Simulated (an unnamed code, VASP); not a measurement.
# Cross-check of SnTe2 between VASP and the unnamed code, part 2 of 2

One calculation is typed for both programs; each brings its own data sets. How far apart do they land? The cell is generated by rule, not measured, and may not be a known phase. The cell is taken from a series of runs on this material, whose earlier steps may have relaxed, scaled, displaced or heated it; both programs get it as it stands.

VASP 6.6.1 and the unnamed code.

So far. Step 2 (VASP: single point, PBE, pair 1): The run ends at a pressure of -0.36 GPa, with forces up to 0.63 eV/Å. Step 3 (unnamed code: single point, PBE, pair 1): The run ends at a pressure of -0.34 GPa, with forces up to 0.62 eV/Å.

### Step 5. VASP: single point, PBE, pair 2

Level of this step: PBE; plane waves and PAW (Sn_d, Te); invented cell (VASP).

With cell and atoms fixed, the geometry can't cause a difference; cores, projectors, grids and the points listed under the comparison can.

Input file INCAR:

```
SYSTEM = SnTe2
PREC = Accurate
ENCUT = 500
EDIFF = 1E-06
NELM = 120
ISMEAR = 1
SIGMA = 0.2
LREAL = .FALSE.
ALGO = Normal
GGA = PE
NBANDS = 64
LORBIT = 11
LWAVE = .FALSE.
LCHARG = .FALSE.
ISIF = 2
LASPH = .TRUE.
GGA_COMPAT = .FALSE.
KPAR = 2
```

Input file POSCAR:

```
SnTe2
1.0
    0.0000000000      0.0000000000     -4.4240602484
   -7.0577214653     -7.0577214653      0.0000000000
   -7.0577214653      7.0577214653      0.0000000000
Sn Te
4 8
Direct
    0.0000000000      0.4620453230      0.4996086108
    0.0000000000      0.0379546770      0.0003913892
    0.5000000000      0.0007158063      0.4792471080
    0.5000000000      0.4992841937      0.0207528920
    0.0000000000      0.1946911263      0.5328546193
    0.0000000000      0.7011702546      0.9671453807
    0.0000000000      0.7988297454      0.5328546193
    0.0000000000      0.3053088737      0.9671453807
    0.5000000000      0.9399126415      0.1961593587
    0.5000000000      0.5600873585      0.6997020222
    0.5000000000      0.9399126415      0.8002979778
    0.5000000000      0.5600873585      0.3038406413
```

Input file KPOINTS:

```
Automatic mesh
0
Gamma
8 4 4
0 0 0
```

The projector-augmented-wave data sets are Sn_d and Te (PBE family, release 64).

On the command line:

```bash
$ mpirun -np 2 vasp_std
```

Numbers of over 12 decimals in the logs are rounded to 6 here.

The log of the run:

```text
[... set-up lines as in an earlier step ...]
 entering main loop
       N       E                     dE             d eps       ncg     rms          rms(c)
DAV:   1     0.940200435510E+03    0.94020E+03   -0.41684E+04  6400   0.164E+03
DAV:   2     0.113443170240E+03   -0.82676E+03   -0.80308E+03  6640   0.401E+02
DAV:   3    -0.292983326521E+02   -0.14274E+03   -0.13839E+03  7360   0.171E+02
DAV:   4    -0.395727085605E+02   -0.10274E+02   -0.10009E+02  7512   0.452E+01
[...]
DAV:  13    -0.397134187963E+02   -0.22034E-04   -0.26797E-05  7344   0.210E-02    0.147E-02
DAV:  14    -0.397134258079E+02   -0.70116E-05   -0.13841E-05  6200   0.142E-02    0.962E-03
DAV:  15    -0.397134252809E+02    0.52705E-06   -0.22895E-06  5672   0.587E-03
   1 F= -.39713425E+02 E0= -.39713430E+02  d E =0.156536E-04
```

Hardware: 2 MPI ranks of Intel Xeon Platinum 8375C at 2.90GHz (Ice Lake), shared host.

From OUTCAR (step 5):

```text
  Total        0.4256220      1.1147504     -4.4463606      5.4995359      0.0000000      0.0000000
  in kB        1.5472289      4.0523612    -16.1634925     19.9920150      0.0000000      0.0000000
  external PRESSURE =      -3.5213008 kB  Pullay stress =       0.0000000 kB

 POSITION                                       TOTAL-FORCE (eV/Angst)
 -----------------------------------------------------------------------------------
     -6.78709      0.26511      0.00000        -0.979841     -1.089822      0.000000
     -0.27064     -0.26511      0.00000         0.979841      1.089822      0.000000
     -3.38744      3.37734     -2.21203         0.147196      0.352742      0.000000
     -3.67028     -3.37734     -2.21203        -0.147196     -0.352742      0.000000
     -5.13482      2.38666      0.00000         0.547638      0.886254      0.000000
    -11.77451      1.87718      0.00000         0.249993      0.144223      0.000000
     -9.39866     -1.87718      0.00000        -0.249993     -0.144223      0.000000
     -8.98063      4.67106      0.00000        -0.547638     -0.886254      0.000000
     -8.01808     -5.24920     -2.21203         0.234814     -0.577486      0.000000
     -8.89124      0.98536     -2.21203         0.436735     -0.122104      0.000000
    -12.28192     -0.98536     -2.21203        -0.436735      0.122104      0.000000
     -6.09736     -1.80852     -2.21203        -0.234814      0.577486      0.000000
 -----------------------------------------------------------------------------------
    total drift:                               -0.000000      0.000000     -0.000000

  FREE ENERGIE OF THE ION-ELECTRON SYSTEM (eV)
  ---------------------------------------------------
  free  energy   TOTEN  =       -39.7134252809 eV

  energy  without entropy=      -39.7134409345  energy(sigma->0) =      -39.71343050

[... 2 parts as in an earlier step ...]

[... 1 further part left out ...]
[key lines of the parts left out:]
E-fermi :   4.5759
```

The run ends at a pressure of -0.35 GPa, with forces up to 1.5 eV/Å.

### Step 6. The unnamed code: single point, PBE, pair 2

The same cell, functional, mesh and smearing now go to the unnamed code, which takes its cutoff from its data sets.

The cell is taken from a series of runs on this material, whose earlier steps may have relaxed, scaled, displaced or heated it; both programs get it as it stands.

Input file input.yaml:

```yaml
crystal:
  lattice:
    - [0.0, 0.0, -4.4240602484]
    - [-7.0577214653, -7.0577214653, 0.0]
    - [-7.0577214653, 7.0577214653, 0.0]
  atoms:
    - { symbol: Sn, position: [0.0, 0.462045323, 0.4996086108] }
    - { symbol: Sn, position: [0.0, 1.037954677, 1.0003913892] }
    - { symbol: Sn, position: [0.5, 1.0007158063, 0.479247108] }
    - { symbol: Sn, position: [0.5, 0.4992841937, 0.020752892] }
    - { symbol: Te, position: [0.0, 0.1946911263, 0.5328546193] }
    - { symbol: Te, position: [0.0, 0.7011702546, -0.0328546193] }
    - { symbol: Te, position: [0.0, 0.7988297454, 0.5328546193] }
    - { symbol: Te, position: [0.0, 0.3053088737, -0.0328546193] }
    - { symbol: Te, position: [0.5, -0.0600873585, 0.1961593587] }
    - { symbol: Te, position: [0.5, 0.5600873585, 0.6997020222] }
    - { symbol: Te, position: [0.5, -0.0600873585, 0.8002979778] }
    - { symbol: Te, position: [0.5, 0.5600873585, 0.3038406413] }
kpoints:
  mp_grid: { grid: [8, 4, 4] }
hamiltonian:
  xc: pbe
scf:
  occupations: { method: methfessel_paxton, width: 0.2 }
output:
  forces: true
  stress: true
  eigenvalues: true
```

On the command line:

```bash
$ dft run input.yaml --threads 4 --pin off --max-ram 14336MiB --backend cpu --events-out ev --progress --plain --runs-dir out
```

The log of the run:

```text
[...]
Crystal: 12 atoms, lattice volume = 440.738 Å³
Basis set: ecut = 420 eV, 8627 PW (Γ), exchange–correlation on 60×144×144 points (8 copies of the dense FFT grid, shifted against one another)
Bands: 111, of which v1, the nominal top of the filled ones, is band 92 counted from 1 (91 counted from 0)
Symmetry: 4 space group operations
[...]
k-points: 50 of 128
[...]
k-point 0: bands = [... 88 lower, 6.3874, 6.4066, 6.5786, 6.6070, 6.7518, 7.3074, 7.4696, 7.6459, ... 15 higher]
  k-point 1: bands = [... 88 lower, 6.3735, 6.4483, 6.5746, 6.6851, 6.9528, 7.3717, 7.5595, 7.6295, ... 15 higher]
  k-point 2: bands = [... 88 lower, 6.3651, 6.4886, 6.5055, 6.8030, 7.1012, 7.4444, 7.5885, 7.7156, ... 15 higher]
  k-point 49: bands = [... 88 lower, 6.4122, 6.4430, 6.7012, 6.8899, 7.4507, 7.5711, 7.5802, 7.5973, ... 15 higher]
[key lines of the parts left out:]
SCF converged after 8 iterations
Free energy (F): -79935.699635 eV
Fermi energy:    6.992482 eV
P = ⅓ Tr σ = -0.3361 GPa (-3.361 kbar)
```

The job ended after 33 s (4 threads of Arm Neoverse V2, shared host; peak memory 2.2 GiB).

The run ends at a pressure of -0.34 GPa, with forces up to 1.5 eV/Å.

### Step 7. Side by side

What differs besides the data sets and the points named for the pairs above, as far as they apply: the data sets hold 184 valence electrons in the unnamed code (on its default PAW (the set named soft_2) files) and 104 in VASP. Total energies have different zeros and are not compared.

Both answers:

```csv
quantity,unnamed code,VASP,difference
pressure (GPa),-0.34,-0.35,+0.02
```

Forces on 9 of the 12 atoms, those with the largest forces and the largest differences (eV/Å; atoms numbered as in POSCAR):

| atom | unnamed code x, y, z | VASP x, y, z |
| --- | --- | --- |
| Sn1 | -0.975, -1.088, 0.000 | -0.980, -1.090, 0.000 |
| Sn2 | 0.975, 1.088, 0.000 | 0.980, 1.090, 0.000 |
| Sn3 | 0.150, 0.348, 0.000 | 0.147, 0.353, 0.000 |
| Sn4 | -0.150, -0.348, 0.000 | -0.147, -0.353, 0.000 |
| Te5 | 0.543, 0.887, 0.000 | 0.548, 0.886, 0.000 |
| Te8 | -0.543, -0.887, 0.000 | -0.548, -0.886, 0.000 |
| Te9 | 0.233, -0.578, 0.000 | 0.235, -0.577, 0.000 |
| Te11 | -0.440, 0.120, 0.000 | -0.437, 0.122, 0.000 |
| Te12 | -0.233, 0.578, 0.000 | -0.235, 0.577, 0.000 |

The forces differ by 2.5 meV/Å r.m.s., which is 0.5 % of the r.m.s. force of 0.475 eV/Å (both taken over all components).

### Step 8. What came out

```json
{
  "r.m.s. force difference (single point, PBE, pair 1)": "1.0 % of the r.m.s. force",
  "r.m.s. force difference (single point, PBE, pair 2)": "0.54 % of the r.m.s. force"
}
```

The r.m.s. force difference is 1.0 % of the r.m.s. force (single point, PBE, pair 1), within the 3 % picked in this series as the mark of a large difference. The data sets hold unlike numbers of valence electrons (184 in the unnamed code and 104 in VASP), so part of the differences may come from the potentials. How closely two codes agree says nothing of how well the functional describes the real material.

[Lines on the potential files, build, host, timing and source positions are cut from VASP's logs without a mark.]

[Logs are printed without paths, hosts, clocks, repeated set-up lines and the standing remarks that a program may print on its own settings, such as how far it seeks lower states.]

[Hosts, paths, dates, database ids (printed as entryN), source tags and the programs' standing remarks are cut or masked in the printed files.]

[VASP runs that did not converge can be left out without a line of their own.]
